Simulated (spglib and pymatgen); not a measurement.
NaLaTiO₄ in P4/nmm

```cif
data_La2Na2O8Ti2
_chemical_formula_sum 'Na2 La2 Ti2 O8'
_space_group_name_H-M_alt 'P4/nmm :1'
_space_group_IT_number 129
_space_group_name_Hall 'P 4ab 2ab -1ab'
_cell_length_a 3.78824
_cell_length_b 3.78824
_cell_length_c 13.21042
_cell_angle_alpha 90.000
_cell_angle_beta 90.000
_cell_angle_gamma 90.000
loop_
_space_group_symop_operation_xyz
  'x, y, z'
  '-y+1/2, x+1/2, z'
  '-x, -y, z'
  'y+1/2, -x+1/2, z'
  'x+1/2, -y+1/2, -z'
  '-y, -x, -z'
  '-x+1/2, y+1/2, -z'
  'y, x, -z'
  '-x+1/2, -y+1/2, -z'
  'y, -x, -z'
  'x+1/2, y+1/2, -z'
  '-y, x, -z'
  '-x, y, z'
  'y+1/2, x+1/2, z'
  'x, -y, z'
  '-y+1/2, -x+1/2, z'
loop_
_atom_site_label
_atom_site_type_symbol
_atom_site_symmetry_multiplicity
_atom_site_Wyckoff_symbol
_atom_site_fract_x
_atom_site_fract_y
_atom_site_fract_z
_atom_site_occupancy
Na1 Na 2 c 0.00000 0.50000 0.41669 1
La1 La 2 c 0.00000 0.50000 0.10919 1
Ti1 Ti 2 c 0.50000 0.00000 0.27496 1
O1 O 2 c 0.50000 0.00000 0.06930 1
O2 O 2 c 0.50000 0.00000 0.40812 1
O3 O 4 f 0.00000 0.00000 0.23867 1
```

Problem. How many optical modes are there at Γ, of which symmetry, and which show in IR and Raman spectra?

Solution. Point group 4/mmm, 14 atoms in the primitive cell, 42 modes. Γ = 6A1g + B1g + 7Eg + 6A2u + B2u + 7Eu. Acoustic: A2u + Eu. IR active: 5A2u + 6Eu. Raman active: 6A1g + B1g + 7Eg. Silent: B2u. (Labels as in phonopy's character tables, standard setting.)…

The structure is the DFT-relaxed one (GGA, GGA+U or r2SCAN) of Materials Project entry mp-6514. By spglib and pymatgen, symprec 0.01 Å.
